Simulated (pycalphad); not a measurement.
An equivalent pycalphad script:

```python
from pycalphad import Database, equilibrium, calculate, variables as v
import numpy as np
db = Database('COST507.tdb')
comps = ['CU', 'CR', 'VA']
phases = ['BCC_A2', 'FCC_A1', 'LIQUID']
eq = equilibrium(db, comps, phases, {v.X('CR'): 0.629, v.T: np.arange(2400, 499, -75), v.P: 101325, v.N: 1}, output=['HM', 'SM'])
```

All values are pycalphad results on the COST 507 light-alloy database (1999) (1 atm), not direct measurements. These are 1990s assessments: newer ones move some temperatures and phases. Phase fractions are per mole of atoms. Kinetics are ignored, which matters at the lower temperatures.

Results at three of the temperatures:

```
T = 1575.00 K, P = 101325 Pa, N = 1 mol of atoms
G = -80050 J/mol, H = 45230 J/mol, S = 79.54 J/(mol K)  (SER reference)
chemical potentials (J/mol): Cu -90625, Cr -73813
phase             fraction      x(Cu)      x(Cr)
BCC_A2              0.6065   1.62e-07     1.0000
LIQUID              0.3935     0.9427     0.0573
```

```
T = 1500.00 K, P = 101325 Pa, N = 1 mol of atoms
G = -74165 J/mol, H = 41933 J/mol, S = 77.40 J/(mol K)  (SER reference)
chemical potentials (J/mol): Cu -83865, Cr -68444
phase             fraction      x(Cu)      x(Cr)
BCC_A2              0.6139   7.91e-08     1.0000
LIQUID              0.3861     0.9609     0.0391
```

```
T = 1425.00 K, P = 101325 Pa, N = 1 mol of atoms
G = -68439 J/mol, H = 38862 J/mol, S = 75.30 J/(mol K)  (SER reference)
chemical potentials (J/mol): Cu -77273, Cr -63229
phase             fraction      x(Cu)      x(Cr)
BCC_A2              0.6188   3.57e-08     1.0000
LIQUID              0.3812     0.9731     0.0269
```

Changes of the phase set, refined by bisection:

```json
[
 {"T (K)": "1899.6", "phases above": "LIQUID", "phases below": "BCC_A2 + LIQUID"},
 {"T (K)": "1345 ± 5", "phases above": "BCC_A2 + LIQUID", "phases below": "BCC_A2 + FCC_A1"}
]
```

FCC_A1 is fcc; BCC_A2 is bcc.
